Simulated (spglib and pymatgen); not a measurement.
Simulated powder pattern, Co Kα, λ = 1.79026 Å (kinematic, ideal powder, no thermal factors, no anomalous dispersion; the 14 strongest lines at most, above 1 %, up to 2θ = 90°):

| 2θ (°) | I/Imax (%) |
|---|---|
| 30.50 | 47 |
| 31.25 | 35 |
| 31.87 | 73 |
| 36.08 | 41 |
| 36.11 | 69 |
| 37.44 | 57 |
| 40.00 | 92 |
| 40.15 | 32 |
| 41.98 | 77 |
| 42.42 | 100 |
| 43.91 | 70 |
| 44.55 | 70 |
| 46.67 | 81 |
| 53.19 | 49 |

Pick the candidate that matches the pattern.
(A) YbZn, Pm-3m (No. 221), a = b = c = 3.6118 Å, α = β = γ = 90.00°
(B) Yb3Ge8, P-1 (No. 2), a = 7.4223 Å, b = 7.5889 Å, c = 10.4716 Å, α = 69.02°, β = 69.81°, γ = 64.40°
(C) YbP, Fm-3m (No. 225), a = b = c = 5.8002 Å, α = β = γ = 90.00°
(D) YbAg, Pm-3m (No. 221), a = b = c = 3.6438 Å, α = β = γ = 90.00°

B, Yb3Ge8, P-1 (No. 2), a = 7.4223 Å, b = 7.5889 Å, c = 10.4716 Å, α = 69.02°, β = 69.81°, γ = 64.40°

Other candidates: YbAg, DFT-relaxed, Materials Project mp-2266; YbP, DFT-relaxed, Materials Project mp-2390; YbZn, DFT-relaxed, Materials Project mp-1703.

The structure is the DFT-relaxed one (GGA, GGA+U or r2SCAN) of Materials Project entry mp-570278. By spglib and pymatgen, symprec 0.01 Å.
